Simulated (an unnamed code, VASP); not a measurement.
# Cross-check of W2NO2 between VASP and the unnamed code

Aim: how closely do two programs agree when they are given the same cell, functional and k mesh? Of the first pair: The structure shown is the start of the unnamed-code relaxation below; VASP solves that cell, so the two are compared at the walk's first step.

Calculated with the unnamed code; plane waves, with VASP 6.6.1 beside it; LDA.

## 1. The starting structure

The cell holds 5 atoms: 1 N, 2 W and 2 O. Cell: a = 3.138 Å, b = 3.138 Å, c = 32.600 Å, α = 90.0°, β = 90.0°, γ = 120.0°. Vacuum lies along c.

## 2. The unnamed code: relaxation, LDA

The unnamed code runs on its default PAW (the set named soft_2) files.

The two programs are compared at the cell with which this relaxation starts, whose forces are those of its first step.

Contents of input.yaml:

```yaml
crystal:
  lattice:
    - [3.1384247018, 0.0, 0.0]
    - [-1.5692123509, 2.7179555196, 0.0]
    - [0.0, 0.0, 32.6]
  atoms:
    - { symbol: "N", position: [0.0, 0.0, 0.3067484663] }
    - { symbol: W, position: [0.3333333333, 0.6666666667, 0.3381771017] }
    - { symbol: W, position: [0.6666666667, 0.3333333333, 0.2753198308] }
    - { symbol: O, position: [0.6666666667, 0.3333333333, 0.3693014469] }
    - { symbol: O, position: [0.3333333333, 0.6666666667, 0.2441954856] }
  periodic: [true, true, false]
kpoints:
  mp_grid: { grid: [15, 15, 1] }
hamiltonian:
  xc: lda
scf:
  occupations: { method: gaussian, width: 0.1 }
output:
  forces: true
  stress: true
  eigenvalues: true
  write_density: true
  write_potential: true
  elf: true
  volumetric_format: npy
relax:
  adjacent_minimum: "off"
  f_tol: 0.005
  max_steps: 80
  cell: { stress_2d_tol: 0.02 }
```

Command:

```console
> dft run input.yaml --threads 8 --pin off --max-ram 14336MiB --backend cpu --events-out ev --progress --plain --runs-dir out
```

Numbers of over 12 decimals in the logs are rounded to 6 here.

Log:

```text
Engine: dft, x86_64-unknown-linux-gnu
Pseudopotentials: kind: paw
Pseudopotential: N, paw, valence charge 5, recommended cutoff 420 eV (normal), N.paw
Pseudopotential: W, paw, valence charge 14, recommended cutoff 420 eV (normal), W.paw
Pseudopotential: O, paw, valence charge 6, recommended cutoff 420 eV (normal), O.paw
Functional definition: SPW92
  exchange = slater_x
  correlation = pw_c
Crystal: 5 atoms, lattice volume = 278.081 Å³
Basis set: ecut = 420 eV, 5401 PW (Γ)
Bands: 28, of which v1, the nominal top of the filled ones, is band 23 counted from 1 (22 counted from 0)
Symmetry: 12 space group operations
Space group: P-3m1 (ITA 164), of the structure as read, at distance tolerance 6.5e-5 Å
k-points: 27 of 225
Non-local potential: N, projectors of the file, l = 0: 2, l = 1: 2, l = 2: 1
Non-local potential: W, projectors of the file, l = 0: 3, l = 1: 2, l = 2: 2, l = 3: 1
Non-local potential: O, projectors of the file, l = 0: 2, l = 1: 2, l = 2: 1
PAW form: soft (Blöchl's): semilocal exchange-correlation on the pseudo side does not see the compensation charge
PAW frozen core: N, regenerated for the run's functional, and the local potential with it (the file was generated under x = pbe(κ = 0.804, μ = 0.219515), c = pbe(β = 0.066725))
PAW frozen core: W, regenerated for the run's functional, and the local potential with it (the file was generated under x = pbe(κ = 0.804, μ = 0.219515), c = pbe(β = 0.066725))
PAW frozen core: O, regenerated for the run's functional, and the local potential with it (the file was generated under x = pbe(κ = 0.804, μ = 0.219515), c = pbe(β = 0.066725))
PAW one-centre angular grid: N, 110 points (default); XC on 64 Gauss nodes
PAW one-centre angular grid: W, 590 points (default); XC on 64 Gauss nodes
PAW one-centre angular grid: O, 110 points (default); XC on 64 Gauss nodes
Initial density: superposition of atomic densities (neutral atoms: chi_scale 0, normalization atom), corrected by the library's trained network
Initial wavefunctions: pseudopotential atomic-orbital guess
Functional: x = slater, c = lda
SCF iter   1: F=—  HF=-21744.216248 eV  |F-HF|=—  |Δ(HF+E_count)|=         —  Δρ=6.84e-3  dr2=1.96e-1  ethr=1.77e-3  ⟨swp⟩=14.1  Hψ=6209  notcnv=0
preconditioner: auto → LDOS  [metal: Δε(μ)=0.065 eV  Ē_g=10.319 eV  σ=0.100 eV  W_gap=0.34  n_scr=20 (ndim 8)  ℏωp=12.0 eV  f_vac=0.790  D(μ)=1.53/eV (n_scr^D=10)  β→1.0]
SCF iter   2: F=—  HF=-21744.244253 eV  |F-HF|=—  |Δ(HF+E_count)|=   2.80e-2  Δρ=7.88e-3  dr2=2.72e-1  ethr=4.35e-4  ⟨swp⟩=4.5  Hψ=2193  notcnv=0  defer=27
SCF iter   3: F=—  HF=-21744.194008 eV  |F-HF|=—  |Δ(HF+E_count)|=   5.02e-2  Δρ=7.39e-4  dr2=9.86e-4  ethr=4.35e-4  ⟨swp⟩=3.0  Hψ=1422  notcnv=0  defer=27
SCF iter   4: F=—  HF=-21744.194856 eV  |F-HF|=—  |Δ(HF+E_count)|=   8.48e-4  Δρ=3.14e-4  dr2=3.54e-4  ethr=2.19e-6  ⟨swp⟩=5.2  Hψ=2730  notcnv=0  defer=27
SCF iter   5: F=—  HF=-21744.194752 eV  |F-HF|=—  |Δ(HF+E_count)|=   1.04e-4  Δρ=7.65e-5  dr2=9.90e-6  ethr=7.87e-7  ⟨swp⟩=3.9  Hψ=1882  notcnv=0  defer=27
SCF iter   6: F=—  HF=-21744.194571 eV  |F-HF|=—  |Δ(HF+E_count)|=   1.81e-4  Δρ=3.07e-5  dr2=2.77e-6  ethr=2.20e-8  ⟨swp⟩=3.5  Hψ=1824  notcnv=0  defer=27
SCF iter   7: F=—  HF=-21744.194570 eV  |F-HF|=—  |Δ(HF+E_count)|=   7.36e-7  Δρ=7.67e-6  dr2=1.72e-7  ethr=6.16e-9  ⟨swp⟩=3.4  Hψ=1655  notcnv=0  defer=27
SCF iter   8: F=-21744.194570 eV  HF=-21744.194570 eV  |F-HF|=5.82e-10  |Δ(HF+E_count)|=   9.57e-9  Δρ=1.31e-6  dr2=4.88e-9  ethr=2.22e-10  ⟨swp⟩=30.1  Hψ=10574  notcnv=0
SCF 1 converged in 8 iterations: F = -21744.194570 eV  dr2 = 4.88e-9
  greatest PAW one-centre occupation: 1.000 electrons in one spin orbital (limit 2), on the W atom at site 2 (counted from 0), in its partial waves of l = 0
relax step   1: F+E_penalty+E_count = -21744.19457012 eV  Δ(F+E_penalty+E_count) = +0.000e0 eV  max|allowed force component| = 2.895e-2 eV/Å  Δτ_max = 0.0000 Å  P = -0.111 N/m  Ω = 278.081 Å³  fix = [c, alpha, beta]  reactions: c -0.000 N/m  (8 SCF iters, dr2 threshold 1.00e-7 eV, accepted)
[...]
relax step   4: F+E_penalty+E_count = -21744.19506836 eV  Δ(F+E_penalty+E_count) = -2.444e-5 eV  max|allowed force component| = 1.028e-3 eV/Å  Δτ_max = 0.0002 Å  P = +0.003 N/m  Ω = 277.750 Å³  energy of the carried Pulay correction = +3.459e-4 eV  fix = [c, alpha, beta]  reactions: c +0.000 N/m  (4 SCF iters, dr2 threshold 1.79e-9 eV, accepted)
[...]
relax step   5: F+E_penalty+E_count = -21744.19472709 eV  Δ(F+E_penalty+E_count) = +3.413e-4 eV  max|allowed force component| = 1.008e-3 eV/Å  Δτ_max = 0.0000 Å  P = -0.005 N/m  Ω = 277.750 Å³  fix = [c, alpha, beta]  reactions: c -0.000 N/m  stress off target by 4.86e-3 N/m on what of the cell is left free  SCF on the basis re-selected at this cell (its energy is not comparable with the rows above)  (6 SCF iters)
basis re-selected at this cell: Δ(F+E_penalty+E_count) = +3.413e-4 eV, ΔP = -0.008 N/m vs the last step (what re-selecting the basis moved, of the pressure what is left beyond the Pulay correction that the steps carried, after the strain that the cell walked since its last selection, with what the two solves' SCF thresholds leave and, on support functions, any second-order correction that the steps lacked; it is no m [...]
WARN: The output density's exchange-correlation potential varies sharply where the density is thin. Do not read a vacuum level from v_tot or v_xc, or from such a field of the output density. On a cell that repeats whose density bears no net charge and no dipole along the vacuum's axis use v_es (v_loc + v_h of the components); under efield.dipole_correction with no amplitude use v_es + v_field, which holds any externa [...]
SCF converged after 6 iterations
Free energy (F): -21744.194727 eV
Harris-Foulkes:  -21744.194727 eV  (|F-HF|=3.27e-11)
Internal energy: -21744.187135 eV  (E = F + TS)
E sigma→0 (E₀):  -21744.190931 eV
Entropy (-TS):   -0.007592 eV (-1.518 meV/atom)
Fermi energy:    -5.757003 eV
--- Per-component energies (eV) ---
  E_band       = -1270.766353
  E_kinetic    = 1390.426538
  E_local      = -142499.953788  (includes V_loc(G=0)·N_el)
  E_nonlocal   = 159.603097
  E_hartree    = 70387.804553
  E_xc         = -735.702999
  E_vxc        = -741.777434  (∫ρ·V_xc dr)
  E_paw        = -17032.183061  (= ΣΔE_a)
  E_vpaw       = -354.679109  (= ΣTr[D̂ρ^β])
  E_aug_tail   = 0.004983  (compensation charges beyond the density's cutoff)
  E_ewald      = 66584.973349
  E_core_change = 0.840193  (= ΣΔE_core)
  E_smearing   = -0.007592  (= −TS)
  E_closure    = -0.000000  (closes the sum)
  Σ components = -21744.194727   (vs F -21744.194727, Δ=0.00e0)
--- Forces (eV/Å), atoms counted from 1 ---
  atom   1  N     -0.00000000     0.00000000     0.00000000
  atom   2  W     -0.00000000    -0.00000000    -0.00100766
  atom   3  W     -0.00000000     0.00000000     0.00100766
  atom   4  O     -0.00000000    -0.00000000     0.00056283
  atom   5  O     -0.00000000     0.00000000    -0.00056283
  max |Σ_I F_I| component: 3.24e-17 eV/Å
--- 2D stress c σ (N/m, compression-positive) ---
       -0.004855       0.000000      -0.000000
       -0.000000      -0.004855      -0.000000
       -0.000000      -0.000000      -0.000000
  P = ½ c Tr σ = -0.0049 N/m
--- Band table (eV; the first three rows and the last of 27) ---
  k-point 0: bands = [... 19 lower, -9.5350, -8.6278, -8.6278, -6.4348, -4.6133, -4.6133, -4.3261, -2.8037, ... 1 higher]
  k-point 1: bands = [... 19 lower, -9.4145, -8.3176, -8.2702, -6.4963, -4.5655, -4.5049, -4.2853, -2.9645, ... 1 higher]
  k-point 2: bands = [... 19 lower, -9.2871, -8.0589, -7.7094, -6.4750, -4.3917, -4.3124, -4.1463, -3.1591, ... 1 higher]
  k-point 26: bands = [... 19 lower, -10.6049, -6.7942, -6.7942, -6.6351, -3.7792, -3.7792, -3.1352, -1.3047, ... 1 higher]
--- Relaxed structure (4 steps of the walk, 3 accepted, 1 SCFs on fresh bases) ---
  F+E_penalty+E_count = -21744.19472709 eV   max|allowed force component| = 1.008e-3 eV/Å   (the final SCF, on the basis selected at the relaxed cell)
  cell:  # Å, volume = 277.7495 Å³
    - [3.136552, 0, 0]
    - [-1.568276, 2.716334, 0]
    - [0, 0, 32.6]
  atoms:
    - { symbol: N, position: [0, 0, 0.30674846626] }
    - { symbol: W, position: [0.333333, 0.666667, 0.338215] }
    - { symbol: W, position: [0.666667, 0.333333, 0.275282] }
    - { symbol: O, position: [0.666667, 0.333333, 0.369415] }
    - { symbol: O, position: [0.333333, 0.666667, 0.244082] }
```

The job ended after 32 s (8 threads of Intel Xeon Platinum 8488C (Sapphire Rapids), shared host; peak memory 0.92 GiB).

## 3. VASP: single point, LDA, start cell, pair 1

The same cell, functional (in two slightly different forms), mesh and smearing now go to VASP, with its own data sets.

Lines of VASP's logs that name or quote its potential files are left out.

Contents of INCAR:

```
SYSTEM = W2NO2
PREC = Accurate
ENCUT = 520
EDIFF = 1E-06
NELM = 120
ISMEAR = 0
SIGMA = 0.1
LREAL = .FALSE.
ALGO = Normal
GGA = CA
NBANDS = 20
LASPH = .TRUE.
LORBIT = 11
LWAVE = .FALSE.
LCHARG = .FALSE.
ISIF = 2
LDIPOL = .TRUE.
IDIPOL = 3
DIPOL = 0.5 0.5 0.307
LVHAR = .TRUE.
GGA_COMPAT = .FALSE.
NELMDL = -8
KPAR = 2
```

Contents of POSCAR:

```
W2NO2
1.0
    3.1384250000      0.0000000000      0.0000000000
   -1.5692120000      2.7179560000      0.0000000000
    0.0000000000      0.0000000000     32.6000000000
N W O
1 2 2
Direct
    0.0000000000      0.0000000000      0.3067484663
    0.3333331045      0.6666664214      0.3381771166
    0.6666663929      0.3333332107      0.2753198160
    0.6666663929      0.3333332107      0.3693014417
    0.3333331045      0.6666664214      0.2441954908
```

Contents of KPOINTS:

```
Automatic mesh
0
Gamma
15 15 1
0 0 0
```

Potentials, in the order of the species: N, W and O (LDA family, release 64).

Command:

```console
> mpirun -np 2 vasp_std
```

Log:

```text
[banner, memory and clock lines left out]
running    2 mpi-ranks, on    1 nodes
 distrk:  each k-point on    1 cores,    2 groups
 distr:  one band on    1 cores,    1 groups

 POSCAR found type information on POSCAR N W O
 POSCAR found :  3 types and       5 ions
 LDA part: xc-table for (Slater(with rela. corr.)+CA(PZ))
 , standard interpolation
 POSCAR, INCAR and KPOINTS ok, starting setup
 FFT: planning ... GRIDC
 FFT: planning ... GRID_SOFT
 FFT: planning ... GRID
 WAVECAR not read
 entering main loop
       N       E                     dE             d eps       ncg     rms          rms(c)
DAV:   1     0.274274542668E+03    0.27427E+03   -0.10907E+04  1104   0.108E+03
DAV:   2    -0.179150055370E+02   -0.29219E+03   -0.28178E+03  1680   0.257E+02
DAV:   3    -0.604955166006E+02   -0.42581E+02   -0.41964E+02  1280   0.121E+02
DAV:   4    -0.620517195628E+02   -0.15562E+01   -0.15334E+01  1644   0.240E+01
DAV:   5    -0.620767188095E+02   -0.24999E-01   -0.24931E-01  1532   0.279E+00
DAV:   6    -0.620772680952E+02   -0.54929E-03   -0.54867E-03  1584   0.402E-01
DAV:   7    -0.620772873153E+02   -0.19220E-04   -0.19215E-04  1548   0.632E-02
DAV:   8    -0.620772880634E+02   -0.74809E-06   -0.74793E-06  1560   0.119E-02    0.525E+01
DAV:   9    -0.546644385754E+02    0.74128E+01   -0.46052E+01  1344   0.429E+01    0.198E+01
DAV:  10    -0.543277819202E+02    0.33666E+00   -0.58284E+00  1208   0.191E+01    0.128E+01
DAV:  11    -0.540810491818E+02    0.24673E+00   -0.12977E+00  1460   0.953E+00    0.108E+00
DAV:  12    -0.540728557804E+02    0.81934E-02   -0.12083E-01  1392   0.285E+00    0.328E-01
DAV:  13    -0.540728655966E+02   -0.98162E-05   -0.21872E-02  1372   0.963E-01    0.182E-01
DAV:  14    -0.540723452639E+02    0.52033E-03   -0.28259E-03  1376   0.395E-01    0.155E-01
DAV:  15    -0.540724263805E+02   -0.81117E-04   -0.35642E-04  1348   0.128E-01    0.402E-02
DAV:  16    -0.540724899579E+02   -0.63577E-04   -0.19875E-05  1440   0.317E-02    0.216E-02
DAV:  17    -0.540725664421E+02   -0.76484E-04   -0.72309E-06  1260   0.152E-02    0.425E-03
DAV:  18    -0.540726338692E+02   -0.67427E-04   -0.35828E-06  1196   0.946E-03    0.508E-03
DAV:  19    -0.540727091291E+02   -0.75260E-04   -0.11048E-05  1224   0.136E-02    0.244E-03
DAV:  20    -0.540727279270E+02   -0.18798E-04   -0.13820E-06   960   0.723E-03    0.122E-03
DAV:  21    -0.540727347137E+02   -0.67867E-05   -0.19569E-07   796   0.315E-03    0.435E-04
DAV:  22    -0.540727398102E+02   -0.50965E-05   -0.15436E-07   780   0.167E-03    0.247E-04
DAV:  23    -0.540727421113E+02   -0.23011E-05   -0.68055E-08   756   0.102E-03    0.302E-04
DAV:  24    -0.540727430525E+02   -0.94123E-06   -0.33064E-08   756   0.728E-04
   1 F= -.54072743E+02 E0= -.54068955E+02  d E =-.757568E-02
```

Hardware: 2 MPI ranks of Intel Xeon 6975P-C (Granite Rapids), shared host.

OUTCAR, selected parts (step 3):

```text
ion  position               nearest neighbor table
   1  0.000  0.000  0.307-   3 2.08   2 2.08   2 2.08   3 2.08   3 2.08   2 2.08
   2  0.333  0.667  0.338-   4 2.08   4 2.08   4 2.08   1 2.08   1 2.08   1 2.08   3 2.74   3 2.74
                             3 2.74
   3  0.667  0.333  0.275-   5 2.08   5 2.08   5 2.08   1 2.08   1 2.08   1 2.08   2 2.74   2 2.74
                             2 2.74
   4  0.667  0.333  0.369-   2 2.08   2 2.08   2 2.08
   5  0.333  0.667  0.244-   3 2.08   3 2.08   3 2.08

  LATTYP: Found a hexagonal cell.
 ALAT       =     3.1384250000
 C/A-ratio  =    10.3873758334

 Subroutine GETGRP returns: Found 12 space group operations
 (whereof  6 operations were pure point group operations)

The static configuration has the point symmetry C_3v.
 The point group associated with its full space group is D_3d.

 Found     27 irreducible k-points:

   k-points           NKPTS =     27   k-points in BZ     NKDIM =     27   number of bands    NBANDS=     20

   dimension x,y,z NGX =    24 NGY =   24 NGZ =  250
   dimension x,y,z NGXF=    48 NGYF=   48 NGZF=  500

   ENCUT  =  520.0 eV  38.22 Ry    6.18 a.u.   5.84  5.84 60.61*2*pi/ulx,y,z

   NELECT =      29.0000    total number of electrons

 k-points in reciprocal lattice and weights: Automatic mesh
   0.00000000  0.00000000  0.00000000       0.004
   0.06666667  0.00000000  0.00000000       0.027
   0.13333333 -0.00000000  0.00000000       0.027
   0.20000000  0.00000000  0.00000000       0.027
   0.26666667 -0.00000000  0.00000000       0.027
   0.33333333  0.00000000  0.00000000       0.027
   0.40000000  0.00000000  0.00000000       0.027
   0.46666667  0.00000000  0.00000000       0.027
   0.06666667  0.06666667  0.00000000       0.027
[...]
0.33333333  0.26666667  0.00000000       0.053
   0.33333333  0.33333333  0.00000000       0.009

 dipolmoment           0.000000      0.000000      0.000001 electrons x Angstroem

 average (electrostatic) potential at core
       1 -73.8917       2 -50.7248       3 -50.7248       4 -80.6433       5 -80.6433

 E-fermi :  -3.3566

 k-point     1 :       0.0000    0.0000    0.0000
  band No.  band energies     occupation
    ...
     11      -7.0375      2.00000
     12      -7.0360      2.00000
     13      -6.2412      2.00000
     14      -6.2412      2.00000
     15      -4.0070      2.00000
     16      -2.2023      0.00000
     17      -2.2023      0.00000
     18      -1.8689      0.00000
     19      -0.3812      0.00000
     20      -0.3812      0.00000

 k-point     2 :       0.0667    0.0000    0.0000
  band No.  band energies     occupation
    ...
     11      -7.3930      2.00000
     12      -6.9134      2.00000
     13      -5.9017      2.00000
     14      -5.8570      2.00000
     15      -4.0705      2.00000
     16      -2.1551      0.00000
     17      -2.0892      0.00000
     18      -1.8310      0.00000
     19      -0.5368      0.00000
     20      -0.3679      0.00000

 k-point     3 :       0.1333   -0.0000    0.0000
  band No.  band energies     occupation
    ...
     11      -7.8774      2.00000
     12      -6.7920      2.00000
     13      -5.6238      2.00000
     14      -5.2855      2.00000
     15      -4.0486      2.00000
     16      -1.9824      0.00000
     17      -1.8892      0.00000
     18      -1.7016      0.00000
     19      -0.7281      0.00000
     20      -0.3553      0.00000

  Total        0.5636270      0.5636271      0.3512491      0.0000001      0.0000000      0.0000000
  in kB        3.2473612      3.2473617      2.0237365      0.0000006      0.0000000      0.0000000
  external PRESSURE =       2.8394865 kB  Pullay stress =       0.0000000 kB

  energy-cutoff  :      520.00
  volume of cell :      278.08
      direct lattice vectors                 reciprocal lattice vectors
     3.138425000  0.000000000  0.000000000     0.318631161  0.183961713  0.000000000
    -1.569212000  2.717956000  0.000000000     0.000000000  0.367923543  0.000000000
     0.000000000  0.000000000 32.600000000     0.000000000  0.000000000  0.030674847

 POSITION                                       TOTAL-FORCE (eV/Angst)
 -----------------------------------------------------------------------------------
      0.00000      0.00000     10.00000         0.000000      0.000000      0.000000
      0.00000      1.81197     11.02457         0.000000     -0.000000     -0.025203
      1.56921      0.90599      8.97543         0.000000      0.000000      0.025203
      1.56921      0.90599     12.03923         0.000000      0.000000      0.117235
      0.00000      1.81197      7.96077        -0.000000      0.000000     -0.117235
 -----------------------------------------------------------------------------------
    total drift:                                0.001124      0.001124      0.000001

  FREE ENERGIE OF THE ION-ELECTRON SYSTEM (eV)
  ---------------------------------------------------
  free  energy   TOTEN  =       -54.0727430525 eV

  energy  without entropy=      -54.0651673744  energy(sigma->0) =      -54.06895521

 vacuum level on the upper side and lower side of the slab         2.512         2.512

 total charge
# of ion       s       p       d       tot
------------------------------------------
    1        1.231   2.593   0.000   3.824
    2        0.578   0.785   4.385   5.748
    3        0.578   0.785   4.385   5.748
    4        1.551   3.447   0.000   4.999
    5        1.551   3.447   0.000   4.999
--------------------------------------------------
tot          5.489  11.058   8.769  25.317

[... 3 further parts left out ...]
```

This run has no spin polarisation, so a moment on W, if there is one, isn't seen. Its electron count is odd, so without a moment it is a metal by construction.

## 4. Side by side

Known differences besides the potentials themselves: the two LDA forms differ slightly; the unnamed code cuts the interaction across the vacuum, VASP repeats the sheet with a dipole correction (LDIPOL); the data sets hold 45 valence electrons in the unnamed code (on its default PAW (the set named soft_2) files) and 29 in VASP; the cutoff is 420 eV in the unnamed code and 520 eV in VASP; VASP's log shows a relativistic correction to its local exchange, the unnamed code's none. Total energies have different zeros and are not compared.

Forces (eV/Å; atoms numbered as in POSCAR):

| atom | unnamed code x, y, z | VASP x, y, z |
| --- | --- | --- |
| N1 | 0.000, 0.000, 0.000 | 0.000, 0.000, 0.000 |
| W2 | 0.000, 0.000, 0.008 | 0.000, 0.000, -0.025 |
| W3 | 0.000, 0.000, -0.008 | 0.000, 0.000, 0.025 |
| O4 | 0.000, 0.000, 0.029 | 0.000, 0.000, 0.117 |
| O5 | 0.000, 0.000, -0.029 | 0.000, 0.000, -0.117 |

The forces differ by 34 meV/Å r.m.s., where the r.m.s. force is 0.011 eV/Å in the unnamed code and 0.044 eV/Å in VASP: the atoms lie near their places of rest in the unnamed code, so a percentage would say little (all taken over all components). Where the cell holds vacuum, a pressure given here is an average over it and none of the material.

## 5. The unnamed code: relaxation, LDA

This run makes the geometry at which the two programs are then compared.

The structure compared here is the end of the unnamed-code relaxation.

This is the run of step 2 again, met here at its other cell.

(Part 1 of 2 ends here.)

[Lines on the potential files, build, host, timing and source positions are cut from VASP's logs without a mark.]

[Logs are printed without paths, hosts, clocks, repeated set-up lines and the standing remarks that a program may print on its own settings, such as how far it seeks lower states.]

[Hosts, paths, dates, database ids (printed as entryN), source tags and the programs' standing remarks are cut or masked in the printed files.]

[VASP runs that did not converge can be left out without a line of their own.]
